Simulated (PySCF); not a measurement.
Gas-phase reaction: 5 SnCl4 + SnF2 ⇌ 6 SnCl3 + 2 ClF

Energies from PySCF (xtb for GFN2), thermal terms from the rigid-rotor harmonic-oscillator model, ideal gas at 1 bar. † marks an energy on the PBE0/def2-TZVP geometry and frequencies; other levels use their own. MP2 and CCSD(T) freeze the core. Open shells (unrestricted): SnCl3 (multiplicity 2); the rest are closed-shell singlets. GFN2 has no spin-polarisation term. Sn: scalar-relativistic def2 core potential, no spin-orbit coupling. SnCl3: computed as isolated molecules; such fragments, hydroxides, amides, oligomers or adducts are transient or little studied in the gas. MP2 isn't extrapolated to the basis-set limit; its ΔH°(298 K) is 1363.5 kJ in def2-SVP and 1384.4 kJ in def2-TZVPP. CCSD(T) isn't extrapolated to the basis-set limit. The harmonic model lacks anharmonicity and excited electronic states, which grow with temperature; levels with a mode under 35 cm⁻¹ are left out. Soft modes under 120 cm⁻¹ make the harmonic entropy rough for SnCl4, SnCl3.

| level | ΔE electronic, kJ | ΔH°(298 K), kJ | ΔS°(298 K), J/K | ΔG°(1000 K), kJ |
|---|---|---|---|---|
| CCSD(T)/def2-SVP† | 1310 | 1300 | 422 | 890 |
| GFN2-xTB | 573 | 565 | 414 | 163 |
| MP2/def2-TZVPP† | 1394 | 1384 | 422 | 974 |
| PBE0/def2-SVP† | 1190 | 1180 | 422 | 769 |
| ωB97X-V/def2-TZVP† | 1315 | 1306 | 422 | 895 |
ΔH° is lowest at GFN2-xTB and highest at MP2/def2-TZVPP†. No reference value is set beside these.
